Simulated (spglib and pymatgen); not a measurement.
**CaTiO3: a form to analyse**

A powder of CaTiO₃ is tetragonal.

Simulated powder pattern, Cu Kα, λ = 1.54184 Å (kinematic, ideal powder, no thermal factors, no anomalous dispersion; the 18 strongest lines at most, above 1 %, up to 2θ = 90°):

```
2θ (°)  I/Imax (%)
------  ----------
22.82          7.4
23.42          8.9
32.93          100
33.36           69
39.25           11
40.81           14
46.62           35
47.90           51
51.84          3.7
53.98          4.1
58.53           24
59.35           48
69.07           28
70.07           11
77.71          7.4
79.62          4.0
79.86           13
88.42           11
```

### Question
Index the lines and give the lattice centring and cell parameters.

### Answer
Centring I, a = 5.371 Å, b = 5.371 Å, c = 7.792 Å, α = 90.00°, β = 90.00°, γ = 90.00°. Lines: 22.82° (002), 23.42° (110), 32.93° (112), 33.36° (200), 39.25° (211), 40.81° (202), 46.62° (004), 47.90° (220), 51.84° (213), 53.98° (310), 58.53° (204), 59.35° (312), 69.07° (224), 70.07° (400), 77.71° (116), 79.62° (332), 79.86° (420), 88.42° (404). The structure behind the pattern has space group I4/mcm (No. 140); the lines alone need not fix it.

The structure is the DFT-relaxed one (GGA, GGA+U or r2SCAN) of Materials Project entry mp-3442. By spglib and pymatgen, symprec 0.01 Å.
